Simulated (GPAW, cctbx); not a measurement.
# Reading charge transfer from structure factors

Ge3Te4Pb, Pm-3m (no. 221), a = 6.1648 Å, b = 6.1648 Å, c = 6.1648 Å, α = 90.00°, β = 90.00°, γ = 90.00°.

```csv
atom,mult.,x,y,z
Pb1,1,1/2,1/2,1/2
Te1,3,1/2,0,1/2
Te2,1,0,0,0
Ge1,3,0,0,1/2
```

The cell is our own: ordered rocksalt alloy in the eight-atom cube, 3 of 4 Pb sites given to Ge.

Absolute values of the static structure factors of the conventional cell from DFT (PBE, GPAW) against free spherical atoms, in electrons:

```
hkl  d (Å)  free atoms  crystal
010  6.165       48.60    48.60
011  4.359       47.45    47.44
111  3.559       23.99    24.32
020  3.082      329.95   330.05
021  2.757       44.75    44.78
121  2.517       44.00    44.01
022  2.180      300.14   299.80
122  2.055       42.05    42.05
030  2.055       42.05    42.15
031  1.950       41.48    41.54
```

**Question.** Which way does charge move, and which reflections show it best?

Project each element's phase sum on the total phase. |F| rises if density moves to atoms that scatter in phase and falls if it moves to atoms that scatter against it; the rule is for low angles, since changes of shape take over beyond. Where all elements are in phase the terms compete, and the compactness of the donor's and the acceptor's density matters too.

| hkl | Pb in phase | Te in phase | Ge in phase | change (e) | (%) |
| --- | --- | --- | --- | --- | --- |
| 010 | +1.0 | 0.0 | -1.0 | 0.00 | 0.0 |
| 011 | +1.0 | 0.0 | -1.0 | -0.02 | 0.0 |
| 111 | -1.0 | +4.0 | -3.0 | +0.33 | +1.4 |
| 020 | +1.0 | +4.0 | +3.0 | +0.10 | 0.0 |
| 021 | +1.0 | 0.0 | -1.0 | +0.03 | +0.1 |
| 121 | +1.0 | 0.0 | -1.0 | 0.00 | 0.0 |
| 022 | +1.0 | +4.0 | +3.0 | -0.34 | -0.1 |
| 122 | +1.0 | 0.0 | -1.0 | 0.00 | 0.0 |

Low-angle reflections that set elements apart and change by more than 0.05 e: 111 (010, 011, 021, 121 and 122 hardly move and tell little). The sign fits a gain of density on Te and a loss on Pb and Ge. The best witness is 111, +1.4 %, where Te enters with +4.0. The real-space density agrees: Voronoi charges Pb +0.18, Te -0.13, Ge +0.11 e. The shortest bond, Pb–Te, has Δρ = +0.04 e/Å³ at its midpoint.

Run times and hardware (Ge3Te4Pb), on shared hosts:

| program | run | level | atoms | k-mesh | cutoff | hardware | wall time |
| --- | --- | --- | --- | --- | --- | --- | --- |
| GPAW | relaxation | PBE | 8 | 4×4×4 | 650 eV | 4 MPI ranks of Arm Neoverse N1 | 100 s |
| GPAW | SCF and density | PBE | 8 | 4×4×4 | 600 eV | 4 MPI ranks of Arm Neoverse N1 | 40 s |
| cctbx | structure factors | – | – | – | – | 1 thread of Arm Neoverse N1 | 0.56 s |

Each time is that of one step. Some steps read the files of earlier runs, which need not all be listed here.

[Outputs are excerpts: Python notices, other lines and further rows are left out; steps that failed or that the build refused (PBEsol, TPSS) are not shown.]

[Logs are printed without paths, hosts, clocks, repeated set-up lines and the standing remarks that a program may print on its own settings, such as how far it seeks lower states.]
